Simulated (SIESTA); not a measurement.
SIESTA 5.4.2, DFT, PBE, numerical atomic orbitals DZP, PseudoDojo PBE standard norm-conserving (rewritten from UPF to PSML): CoPO4, atoms displaced (from the phase in space group 9, mp-849770) (O8P2Co2), 12 atoms, spin-polarised from a ferromagnetic start (3 μB on Co). Basis and mesh were picked for this test and aren't claimed converged.

```yaml
cell: 4.97, 4.97, 8.76 Å; 105.5, 105.5, 63.4°
distance_to_the_nearest_atom: 1.50 to 1.80 Å
task: scf
k mesh: 6×6×4
PAO.BasisSize: DZP
PAO.EnergyShift: 0.01 Ry
MeshCutoff: 300 Ry
ElectronicTemperature: 300 K
MaxSCFIterations: 200
SCF.DM.Tolerance: 0.0001
spin: polarized
Diag.ParallelOverK: true
SolutionMethod: diagon (default)
Diag.Algorithm: Divide-and-Conquer (default)
SCF.H.Tolerance: 0.001 eV (default)
k-points (for each spin): 89
basis_orbitals: 168
electrons: 92
real_space_mesh: 48×48×90
```

Settings of this run: SCF.Mixer.Method = Pulay, SCF.Mixer.Weight = 0.02, SCF.Mixer.History = 6, SCF.Mixer.Variant = stable, SCF.Mix.First = true, SCF.Mix.Spin = all, SCF.Mix = Hamiltonian; 2 ranks.

```tsv
iteration	FreeEng (eV)	dDmax	dHmax (eV)
1	-12258.721791	0.841669	30.088282
2	-12263.517388	0.026912	28.567900
3	-12296.612866	0.303520	7.668916
4	-12297.483370	0.038621	3.423195
5	-12297.045047	0.100744	5.151169
6	-12296.390988	0.032785	8.548005
7	-12289.632056	0.245707	20.167257
8	-12294.483256	0.113231	11.853896
9	-12297.839502	0.087409	3.724157
10	-12298.213065	0.065991	0.783108
11	-12298.044485	0.047011	2.531972
12	-12298.255504	0.044287	0.319193
13	-12298.255827	0.000545	0.304182
14	-12298.264086	0.008679	0.229012
15	-12298.265488	0.003080	0.086705
16	-12298.266402	0.002929	0.123673
17	-12298.266869	0.001277	0.078181
18	-12298.267756	0.001937	0.082041
19	-12298.268002	0.000512	0.075824
20	-12298.269673	0.005104	0.015390
21	-12298.269682	0.000117	0.014935
22	-12298.269745	0.000518	0.013038
23	-12298.269749	0.000070	0.013394
24	-12298.269766	0.000226	0.009405
25	-12298.269770	0.000070	0.007606
26	-12298.269775	0.000482	0.008533
27	-12298.269776	0.000064	0.008003
28	-12298.269793	0.000366	0.003702
29	-12298.269793	0.000027	0.003589
30	-12298.269797	0.000210	0.001474
31	-12298.269797	0.000009	0.001270
32	-12298.269799	0.000176	0.001366
33	-12298.269799	0.000011	0.001180
34	-12298.269799	0.000013	0.001185
35	-12298.269799	0.000137	0.000608
36	-12298.269799	0.000007	0.000592
```

It converged after 36 SCF iterations.

Which change of one setting makes this cycle converge in far fewer steps?

Several could match; the one computed here: SCF.Mixer.Weight = 0.25 (17 SCF iterations) or SCF.Mixer.Weight = 0.5 (19 SCF iterations) or SCF.Mixer.Weight = 0.35 (19 SCF iterations), all else kept. The other changes of this size gave: SCF.Mixer.Weight = 0.15 (21); SCF.Mixer.Weight = 0.01 (52). The first change moves the result by: energy equal as printed, forces (largest component) 0.099 meV/Å, pressure under 0.001 GPa, site moments under 0.001 μB. Counts are of single runs.
